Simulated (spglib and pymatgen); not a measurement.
```
CELL_PARAMETERS angstrom
      0.00000     3.47901     3.47901
      3.47901     0.00000     3.47901
      3.47901     3.47901     0.00000
ATOMIC_POSITIONS crystal
  Ce 0.50000 0.50000 0.50000
  Mg 0.75000 0.75000 0.75000
  Ni 0.62926 0.12358 0.12358
  Ni 0.12358 0.62926 0.12358
  Ni 0.12358 0.12358 0.62926
  Ni 0.12358 0.12358 0.12358
```

**Question.** Compute the reciprocal basis b1, b2, b3 (a_i·b_j = 2π δ_ij).

**Answer.** rows in 1/Å:
```
-0.9030   0.9030   0.9030
 0.9030  -0.9030   0.9030
 0.9030   0.9030  -0.9030
```

Zone volume 2.945 Å⁻³.

**Question.** Reduce the Γ-centred 8×8×8 Monkhorst–Pack mesh by symmetry and time reversal: how many points are left?

**Answer.** 29 of 512.

The structure is the DFT-relaxed one (GGA, GGA+U or r2SCAN) of Materials Project entry mp-13435. By spglib and pymatgen, symprec 0.01 Å.
